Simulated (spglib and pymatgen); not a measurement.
Simulated powder pattern, Fe Kα, λ = 1.93735 Å (kinematic, ideal powder, no thermal factors, no anomalous dispersion; the 14 strongest lines at most, above 1 %, up to 2θ = 90°):

```csv
2θ (°),I/Imax (%)
34.17,100
37.06,16
40.48,9.4
41.35,9.3
47.48,1.9
56.04,13
56.72,13
59.25,12
64.96,13
69.60,9.7
70.81,9.8
71.98,6.8
78.94,2.7
89.84,1.9
```

### Question
To which candidate does the pattern belong?
(A) LiBeH3, C2 (No. 5), a = 9.1385 Å, b = 3.8986 Å, c = 5.1404 Å, α = γ = 90.00°, β = 99.85°
(B) LiCaH3, R-3c, hexagonal axes (No. 167), a = b = 5.2111 Å, c = 12.4273 Å, α = β = 90.00°, γ = 120.00°
(C) LiHF2, C2/m (No. 12), a = 5.0950 Å, b = 3.0698 Å, c = 4.9029 Å, α = γ = 90.00°, β = 121.02°
(D) LiHS, Ama2 (No. 40), a = 6.0954 Å, b = 5.6000 Å, c = 5.4875 Å, α = β = γ = 90.00°

### Answer
D, LiHS, Ama2 (No. 40), a = 6.0954 Å, b = 5.6000 Å, c = 5.4875 Å, α = β = γ = 90.00°

Other candidates: LiCaH3, DFT-relaxed, Materials Project mp-1079935; LiHF2, DFT-relaxed, Materials Project mp-1180580; LiBeH3, DFT-relaxed, Materials Project mp-1079676.

Coordinates from mp-644271 of the Materials Project (computed, not measured). Analysis: spglib and pymatgen, 0.01 Å.
